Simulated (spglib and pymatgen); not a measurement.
Simulated powder pattern, Cu Kα, λ = 1.54184 Å (kinematic, ideal powder, no thermal factors, no anomalous dispersion; the 14 strongest lines at most, above 1 %, up to 2θ = 90°):

```json
[
 {"2θ (°)": "28.89", "I/Imax (%)": "100"},
 {"2θ (°)": "31.79", "I/Imax (%)": "32"},
 {"2θ (°)": "36.66", "I/Imax (%)": "11"},
 {"2θ (°)": "45.58", "I/Imax (%)": "17"},
 {"2θ (°)": "49.30", "I/Imax (%)": "26"},
 {"2θ (°)": "54.87", "I/Imax (%)": "34"},
 {"2θ (°)": "59.86", "I/Imax (%)": "11"},
 {"2θ (°)": "61.32", "I/Imax (%)": "12"},
 {"2θ (°)": "66.44", "I/Imax (%)": "5.6"},
 {"2θ (°)": "74.02", "I/Imax (%)": "7.2"},
 {"2θ (°)": "75.54", "I/Imax (%)": "6.0"},
 {"2θ (°)": "78.35", "I/Imax (%)": "5.4"},
 {"2θ (°)": "79.64", "I/Imax (%)": "11"},
 {"2θ (°)": "87.02", "I/Imax (%)": "11"}
]
```

### Question
Which structure gives this pattern?
(A) BiPbIO2, I4mm (No. 107), a = b = 4.0735 Å, c = 13.8833 Å, α = β = γ = 90.00°
(B) NdBi2IO4, P4/mmm (No. 123), a = b = 4.0130 Å, c = 9.7581 Å, α = β = γ = 90.00°
(C) SrBiIO2, Cmcm (No. 63), a = 5.9501 Å, b = 13.8672 Å, c = 5.8233 Å, α = β = γ = 90.00°
(D) EuBi2IO4, P4/mmm (No. 123), a = b = 3.9803 Å, c = 9.8057 Å, α = β = γ = 90.00°

### Answer
D, EuBi2IO4, P4/mmm (No. 123), a = b = 3.9803 Å, c = 9.8057 Å, α = β = γ = 90.00°

Other candidates: SrBiIO2, DFT-relaxed, Materials Project mp-552547; NdBi2IO4, DFT-relaxed, Materials Project mp-549333; BiPbIO2, DFT-relaxed, Materials Project mp-1227389.

Structure: Materials Project mp-669573, relaxed with DFT. (spglib and pymatgen; tolerance 0.01 Å.)
